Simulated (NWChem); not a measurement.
Isomers of C2H5NOSi, each optimised at B3LYP/6-31G* with NWChem, gas phase unless a solvent is named. Flexible species stand in one conformer each, which need not be the lowest. Pople sets run with spherical d functions. Relative energies count from the lowest isomer at each level and are electronic, without zero-point energy, on those geometries.

A: O(C#N)[SiH2]C
B: C1=NCO[SiH2]1
C: [Si@H]1(C=NC1)O

Q: Which isomer is lowest, and do the levels agree? Levels: B3LYP/6-31G*; PBE/def2-SVP; B3LYP/def2-SVP; Hartree-Fock/def2-SVP; r2SCAN/def2-SVP; PBE0/def2-SVP; LDA (Slater exchange, VWN5)/def2-SVP.

A: They disagree: B3LYP/6-31G* puts A lowest; PBE/def2-SVP puts A lowest; B3LYP/def2-SVP puts A lowest; Hartree-Fock/def2-SVP puts A lowest; r2SCAN/def2-SVP puts A lowest; PBE0/def2-SVP puts A lowest; LDA (Slater exchange, VWN5)/def2-SVP puts B lowest.
```
quantity                                                            A    B     C
----------------------------------------------------------------  ---  ---  ----
relative energy, B3LYP/6-31G* (kcal/mol)                          0.0  3.9  16.1
relative energy, PBE/def2-SVP (kcal/mol)                          0.0  3.1  11.9
relative energy, B3LYP/def2-SVP (kcal/mol)                        0.0  6.0  16.4
relative energy, Hartree-Fock/def2-SVP (kcal/mol)                 0.0  9.5  22.1
relative energy, r2SCAN/def2-SVP (kcal/mol)                       0.0  3.3  13.3
relative energy, PBE0/def2-SVP (kcal/mol)                         0.0  2.1  11.3
relative energy, LDA (Slater exchange, VWN5)/def2-SVP (kcal/mol)  4.8  0.0  11.2
```
